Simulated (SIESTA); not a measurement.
A self-consistent single point of Be5Pt (P1, 6 atoms in the cell) with SIESTA.

Method: LDA PW92, numerical atomic orbitals DZP, PseudoDojo LDA standard norm-conserving potentials (rewritten from UPF to PSML) (SIESTA).

```
CELL_PARAMETERS angstrom
      0.00000     2.98130     2.98130
      2.98130     0.00000     2.98130
      2.98130     2.98130     0.00000
ATOMIC_POSITIONS crystal
  Be 0.25693 0.26616 0.24625
  Be 0.63690 0.61105 0.12134
  Be 0.60390 0.12570 0.62981
  Be 0.61243 0.62373 0.64228
  Be 0.12997 0.63446 0.61194
  Pt 0.00987 0.98889 0.99839
```

Reference input (self-consistent single point, DFT, GGA PBEsol, numerical atomic orbitals DZP, PseudoDojo PBEsol standard norm-conserving potentials (rewritten from UPF to PSML)): XC.functional = GGA; XC.authors = PBEsol; potentials = PseudoDojo PBEsol standard; PAO.BasisSize = DZP; PAO.EnergyShift = 0.01 Ry; MeshCutoff = 350 Ry; kgrid.MonkhorstPack = 5 5 5; OccupationFunction = FD; ElectronicTemperature = 1578.21 K; PAO.Polarization.NonPerturbative = true; MaxSCFIterations = 150; SCF.Mixer.Method = Broyden. This run's input differs from it in these lines:

```diff
@@ -1,2 +1,2 @@
-# files in the folder: Be.psml Pt.psml (PseudoDojo PBEsol standard)
+# files in the folder: Be.psml Pt.psml (PseudoDojo LDA standard)
 SystemName  Be5Pt
@@ -26,4 +26,4 @@
 
-XC.functional                GGA
-XC.authors                   PBEsol
+XC.functional                LDA
+XC.authors                   PW92
 PAO.BasisSize                DZP
```

Output (repeated stretches shortened):

```
        iscf     Eharris(eV)        E_KS(eV)     FreeEng(eV)     dDmax    Ef(eV) dHmax(eV)
   scf:    1    -4968.031170    -5321.303708    -5321.313740  8.112423 -8.552096 60.188667
   scf:    2    -5472.161927    -5408.287085    -5408.290869  5.446899-10.176733 30.397335
   scf:    3    -5445.752875    -5437.199180    -5437.225148  2.797755-11.451514  1.333934
   scf:    4    -5437.353985    -5437.288597    -5437.315087  0.077072-11.484423  1.214287
   scf:    5    -5437.406204    -5437.374375    -5437.396470  0.126542-11.474287  0.522382
   [... 11 lines left out ...]
   scf:   17    -5437.383569    -5437.383569    -5437.404040  0.000014-11.459759  0.000296
   scf:   18    -5437.383569    -5437.383569    -5437.404040  0.000012-11.459776  0.000260
   scf:   19    -5437.383569    -5437.383569    -5437.404040  0.000012-11.459790  0.000252
   scf:   20    -5437.383568    -5437.383569    -5437.404040  0.000010-11.459803  0.000232
SCF Convergence by DM+H criterion
max |DM_out - DM_in|         :     0.0000097383
max |H_out - H_in|      (eV) :     0.0002322893
SCF cycle converged after 20 iterations

Using DM_out to compute the final energy and forces

siesta: E_KS(eV) =            -5437.3836

siesta: E_KS - E_eggbox =     -5437.3836

siesta: Atomic forces (eV/Ang):
     1   -0.208245   -0.025708   -0.392044
     2    0.526484    0.292136    0.101905
     3   -0.077155    0.476548    0.535252
     4   -0.910878   -0.213765    0.177715
     5    0.183101   -0.125937   -0.285788
     6    0.485029   -0.409822   -0.133027
   Tot   -0.001664   -0.006548    0.004013
   Max    0.910878
   Res    0.376322    sqrt( Sum f_i^2 / 3N )
   Max    0.910878    constrained

   [... lines left out ...]
siesta: FreeEng =     -5437.404040
siesta: Cell volume =         52.996481 Ang**3
siesta:         -87.74559161        -88.88974259  kBar
   [... lines left out ...]
              0.210   1.665   1.670   1.646   1.667   1.650   0.009   0.014

              0.033   0.008   0.030

mulliken: Qtot =       38.000

Mulliken Atomic Populations:
Atom #   charge [q] valence [e]  Species
     1     0.171579    3.828421  Be
     2    -0.270216    4.270216  Be
     3    -0.270307    4.270307  Be
     4    -0.278302    4.278302  Be
     5    -0.273376    4.273376  Be
     6     0.920622   17.079378  Pt
 Total     0.000000
```

The run converged in 20 iterations. Against the reference run the pressure goes from -3.58 to -8.77 GPa, the largest force goes from 1.014 to 0.952 eV/Å and the gap on the mesh moves little (0.270 to 0.271 eV).

The starting cell comes from a database of computed structures (which also holds hypothetical and non-ambient phases and stackings), without a prior relaxation at this level. Its atoms were displaced at random from the sites of space group no. 216. Spin-orbit coupling is off. Spin polarisation is off. Values carry the incompleteness of an atom-centred basis. With a pressure of about -9 GPa the cell is away from its equilibrium volume at this level.
